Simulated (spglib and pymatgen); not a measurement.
## Tb₂Fe₂Si₂C in C2/m

```cif
data_C2Fe4Si4Tb4
_chemical_formula_sum 'Tb4 Fe4 Si4 C2'
_space_group_name_H-M_alt 'C2/m'
_space_group_IT_number 12
_space_group_name_Hall '-C 2y'
_cell_length_a 10.59217
_cell_length_b 3.93866
_cell_length_c 6.76516
_cell_angle_alpha 90.000
_cell_angle_beta 129.439
_cell_angle_gamma 90.000
loop_
_atom_site_label
_atom_site_type_symbol
_atom_site_symmetry_multiplicity
_atom_site_Wyckoff_symbol
_atom_site_fract_x
_atom_site_fract_y
_atom_site_fract_z
_atom_site_occupancy
Tb1 Tb 4 i 0.05908 0.00000 0.79415 1
Fe1 Fe 4 i 0.29950 0.00000 0.40540 1
Si1 Si 4 i 0.16341 0.50000 0.21914 1
C1 C 2 d 0.00000 0.50000 0.50000 1
```

### Question
What layers does a cut along (100) meet, and what is the surface unit cell?

### Answer
Surface mesh 3.939 Å × 6.765 Å, angle 90.0°, area 26.65 Å². The stacking repeats (up to a lateral shift) every 4.090 Å. Layers (atoms within 0.1 Å grouped), per mesh:

```csv
layer,height (Å),atoms,gap to next (Å)
1,0.00,Si,0.30
2,0.30,Fe,0.81
3,1.11,Fe,0.30
4,1.42,Si,0.85
5,2.27,Tb,0.48
6,2.75,C,0.48
7,3.24,Tb,0.85
```

Coordinates from mp-6624 of the Materials Project (computed, not measured). (spglib and pymatgen; tolerance 0.01 Å.)
